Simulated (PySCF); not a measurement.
Gas-phase reaction: 2 GaH3 + 6 OH ⇌ 2 Ga(OH)3 + 3 H2

Energies from PySCF, thermal terms from the rigid-rotor harmonic-oscillator model, ideal gas at 1 bar. † marks an energy on the PBE0/def2-TZVP geometry and frequencies. CCSD(T) freezes the core. Open shells (unrestricted): OH (multiplicity 2); the rest are closed-shell singlets. Spin-orbit splitting is ignored; it lowers the true energy and changes the entropy of OH. B3LYP is the form with VWN-RPA correlation. Ga: all electrons, no relativistic terms. GaH3, Ga(OH)3: computed as isolated molecules; such fragments, hydroxides, amides, oligomers or adducts are transient or little studied in the gas. CCSD(T) isn't extrapolated to the basis-set limit.

```json
[
 {"level": "B3LYP/def2-TZVP†", "ΔH°(298 K), kJ": "[?]"},
 {"level": "BLYP/def2-TZVP†", "ΔH°(298 K), kJ": "[?]"},
 {"level": "CCSD(T)/def2-TZVPP†", "ΔH°(298 K), kJ": "-1944"},
 {"level": "HF/def2-TZVP†", "ΔH°(298 K), kJ": "-1276"},
 {"level": "PBE0/def2-SVP†", "ΔH°(298 K), kJ": "[?]"},
 {"level": "r2SCAN/def2-TZVP†", "ΔH°(298 K), kJ": "-1919"},
 {"level": "LDA/def2-TZVP†", "ΔH°(298 K), kJ": "-2324"}
]
```

What belongs in the gaps?


- B3LYP/def2-TZVP†, ΔH°(298 K), kJ: -1869
- BLYP/def2-TZVP†, ΔH°(298 K), kJ: -1907
- PBE0/def2-SVP†, ΔH°(298 K), kJ: -1886
